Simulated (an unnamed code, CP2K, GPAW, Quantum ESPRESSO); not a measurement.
Code comparison for CuAu3 (P1, 4 atoms in the cell)

Self-consistent single point.

```
CuAu3
1.0
    4.01290     0.00000     0.00000
    0.00000     4.01290     0.00000
    0.00000     0.00000     4.01290
Cu Au
1 3
Cartesian
  0.12041   0.00789  -0.00422
  1.90240   1.99836  -0.07411
 -0.02051   2.04824   2.13094
  2.01060  -0.04159   1.96030
```

Shared settings, as the unnamed code writes them: kpoints.mp_grid.grid = 5 5 5; scf.occupations.method = gaussian; scf.occupations.width = 0.1 eV. Potentials and cutoffs stand in the table.

```tsv
code	model	pressure (GPa)	largest force (eV/Å)	cutoff
Quantum ESPRESSO	LDA (PZ), GBRV 1.5 ultrasoft (LDA) pseudopotentials	-6.74	1.341	50 Ry
CP2K	LDA (Pade form), GPW, DZVP-MOLOPT-PBE-GTH basis, GTH-PBE potentials (POTENTIAL_UZH)	-6.00	1.463	grid 600 Ry
GPAW	LDA (Perdew-Wang 92), GPAW PAW datasets LDA (gpaw-data 1.0.1)	-3.67	1.495	850 eV
unnamed code	LDA (PW92), PAW files made with PBE	-6.35	1.328	default
```

Size of the force on each atom (eV/Å): Sizes of forces hide their directions.

```csv
code,Cu1,Au2,Au3,Au4
Quantum ESPRESSO,0.440,1.341,1.194,0.590
CP2K,0.504,1.463,1.309,0.640
GPAW,0.489,1.495,1.331,0.659
unnamed code,0.431,1.328,1.183,0.587
```

On the unnamed code's run: spin-orbit coupling is off. Spin polarisation is off.

The spread over the programs that give each value: pressure within 3.07 GPa; largest force within 0.167 eV/Å.

CP2K uses small atom-centred bases, whose incompleteness enters pressures, forces and empty levels differently from a plane-wave cutoff. The unnamed code's pressure is given at a fixed set of plane waves, as the other plane-wave codes print theirs; with its correction for the finite basis it is -6.29 GPa. The same LDA comes in different parametrisations, which differ slightly. In the pressure, GPAW (by 2.68) lies more than 1 GPa from the median of the plane-wave programs. In the force vectors, CP2K (by 0.124) and GPAW (by 0.154) lie more than 0.08 eV/Å from the median of the plane-wave programs.

The starting cell comes from a database of computed structures (which also holds hypothetical and non-ambient phases and stackings), without a prior relaxation at this level. Its atoms were displaced at random from the sites of space group no. 221.

Keys are those of the unnamed code.
